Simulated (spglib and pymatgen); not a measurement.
```cif
data_Gd4O14Sc4Sr2
_chemical_formula_sum 'Sr2 Gd4 Sc4 O14'
_space_group_name_H-M_alt 'I4/mmm'
_space_group_IT_number 139
_space_group_name_Hall '-I 4 2'
_cell_length_a 4.04562
_cell_length_b 4.04562
_cell_length_c 20.35620
_cell_angle_alpha 90.000
_cell_angle_beta 90.000
_cell_angle_gamma 90.000
loop_
_atom_site_label
_atom_site_type_symbol
_atom_site_symmetry_multiplicity
_atom_site_Wyckoff_symbol
_atom_site_fract_x
_atom_site_fract_y
_atom_site_fract_z
_atom_site_occupancy
Sr1 Sr 2 b 0.00000 0.00000 0.50000 1
Gd1 Gd 4 e 0.00000 0.00000 0.31659 1
Sc1 Sc 4 e 0.00000 0.00000 0.10190 1
O1 O 2 a 0.00000 0.00000 0.00000 1
O2 O 4 e 0.00000 0.00000 0.21115 1
O3 O 8 g 0.00000 0.50000 0.11299 1
```

Problem. Describe the stacking of atomic layers parallel to (101) and the surface mesh of an ideal cut.

Solution. Surface mesh 4.046 Å × 10.572 Å, angle 101.0°, area 41.98 Å². The stacking repeats (up to a lateral shift) every 3.968 Å. Layers (atoms within 0.1 Å grouped), per mesh:

```csv
layer,height (Å),atoms,formal charge,gap to next (Å)
1,0.00,O,-2,0.28
2,0.28,Gd,+3,0.42
3,0.70,O,-2,0.41
4,1.11,O Sc,+1,0.43
5,1.54,O,-2,0.43
6,1.96,Sc O,+1,0.41
7,2.37,O,-2,0.42
8,2.79,Gd,+3,0.28
9,3.07,O,-2,0.45
10,3.52,Sr,+2,0.45
```

With formal charges Sr +2, Gd +3, Sc +3, O -2: the layers are charged, but a repeat unit that starts at layer 4 has no dipole, Tasker type II (non-polar for that cut).

Coordinates from mp-1101990 of the Materials Project (computed, not measured). Analysis: spglib and pymatgen, 0.01 Å.
